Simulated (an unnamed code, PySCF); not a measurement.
Some isomers of C₄H₅FO, singlet:

A. C=C(F)CC=O
B. CC1=C(F)CO1 [3-fluoro-4-methyl-2H-oxete]
C. O=C[C@@H]1C[C@H]1F
D. FC1=CCOC1 [3-fluoro-2,5-dihydrofuran]
E. C=COC(=C)F
F. CC1=C(F)OC1 [4-fluoro-3-methyl-2H-oxete]

Quantity: relative energy (enthalpy at 298 K, with B3LYP-D3(BJ) rigid-rotor harmonic-oscillator terms), kcal/mol. Structures are relaxed separately at B3LYP-D3(BJ)/def2-TZVP in the unnamed code, one conformer each, not searched for the lowest. Frequencies are from the unnamed code or PySCF. Cores are frozen in the correlated levels unless marked. Spin-orbit coupling is left out. Non-relativistic. Basis-set limits of correlation are two-point, X^-3; Hartree-Fock from the larger set. The bracket is a focal-point correction in the basis named. Values are relative to the lowest entry of each level; other isomers of the formula, not listed, may lie lower.

```
   BHLYP/def2-TZVPD (unnamed code)  r2SCAN0/def2-TZVPD (unnamed code)  CCSD(T)/cc-pVDZ (unnamed code)  RI-MP2/CBS(cc-pVTZ,cc-pVQZ)+[CCSD(T)-MP2]/cc-pVTZ (unnamed code)
-  -------------------------  ---------------------------  ------------------------  ----------------------------------------------------------
A                        0.0                          0.0                       0.0                                                         0.0
B                       29.1                         25.2                      29.2                                                        27.0
C                        9.5                          6.0                      10.6                                                         9.6
D                        7.0                          4.7                      10.3                                                         7.1
E                       15.0                         14.3                      18.0                                                        15.5
F                       23.5                         18.6                      22.8                                                        21.4
```
